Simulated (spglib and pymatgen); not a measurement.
```cif
data_Cs4N4Tb12Te14
_chemical_formula_sum 'Cs4 Tb12 Te14 N4'
_space_group_name_H-M_alt 'Cm'
_space_group_IT_number 8
_space_group_name_Hall 'C -2y'
_cell_length_a 24.28782
_cell_length_b 4.22321
_cell_length_c 11.53593
_cell_angle_alpha 90.000
_cell_angle_beta 103.707
_cell_angle_gamma 90.000
loop_
_atom_site_label
_atom_site_type_symbol
_atom_site_symmetry_multiplicity
_atom_site_Wyckoff_symbol
_atom_site_fract_x
_atom_site_fract_y
_atom_site_fract_z
_atom_site_occupancy
Cs1 Cs 2 a 0.06800 0.00000 0.69950 1
Cs2 Cs 2 a 0.43600 0.50000 0.30400 1
Tb1 Tb 2 a 0.16530 0.00000 0.38890 1
Tb2 Tb 2 a 0.33570 0.50000 0.61100 1
Tb3 Tb 2 a 0.09190 0.50000 0.13590 1
Tb4 Tb 2 a 0.40950 0.00000 0.86200 1
Tb5 Tb 2 a 0.28570 0.50000 0.87000 1
Tb6 Tb 2 a 0.21620 0.00000 0.13160 1
Te1 Te 2 a 0.16490 0.50000 0.94320 1
Te2 Te 2 a 0.33640 0.00000 0.05750 1
Te3 Te 2 a 0.00120 0.00000 0.99690 1
Te4 Te 2 a 0.26060 0.50000 0.33890 1
Te5 Te 2 a 0.07620 0.50000 0.40310 1
Te6 Te 2 a 0.42490 0.00000 0.59580 1
Te7 Te 2 a 0.24180 0.00000 0.66120 1
N1 N 2 a 0.13830 0.00000 0.19480 1
N2 N 2 a 0.36320 0.50000 0.80540 1
```

Question: Do the factor-group analysis of the Γ-point phonons.

Answer: Point group m, 17 atoms in the primitive cell, 51 modes. Γ = 34A' + 17A''. Acoustic: 2A' + A''. IR active: 32A' + 16A''. Raman active: 32A' + 16A''. Silent: none. (Labels as in phonopy's character tables, standard setting.)

Coordinates from mp-646007 of the Materials Project (computed, not measured). Analysis: spglib and pymatgen, 0.01 Å.
